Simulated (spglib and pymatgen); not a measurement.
A powder of HoCdAu is hexagonal.

Simulated powder pattern, Cu Kα, λ = 1.54184 Å (kinematic, ideal powder, no thermal factors, no anomalous dispersion; the 18 strongest lines at most, above 1 %, up to 2θ = 90°):

```csv
2θ (°),I/Imax (%)
23.21,16
26.32,11
32.61,81
35.37,100
35.79,32
40.78,51
42.74,39
46.12,26
47.44,8.9
49.51,10
55.07,11
59.71,14
63.23,28
64.31,9.5
65.75,35
75.58,13
78.36,10
82.72,9.7
```

**Question.** What lattice and cell parameters give these lines?

**Answer.** Centring P, a = b = 7.665 Å, c = 3.936 Å, α = β = 90.00°, γ = 120.00°. Lines: 23.21° (1 1 -2 0), 26.32° (1 0 -1 1), 32.61° (1 1 -2 1), 35.37° (2 0 -2 1), 35.79° (2 1 -3 0), 40.78° (3 0 -3 0), 42.74° (2 1 -3 1), 46.12° (0002), 47.44° (2 2 -4 0), 49.51° (3 1 -4 0), 55.07° (3 1 -4 1), 59.71° (2 1 -3 2), 63.23° (3 0 -3 2), 64.31° (4 1 -5 0), 65.75° (3 2 -5 1), 75.58° (5 0 -5 1), 78.36° (2 0 -2 3), 82.72° (4 1 -5 2). The structure behind the pattern has space group P-62m (No. 189); the lines alone need not fix it.

The structure is the DFT-relaxed one (GGA, GGA+U or r2SCAN) of Materials Project entry mp-1205778. (spglib and pymatgen; tolerance 0.01 Å.)
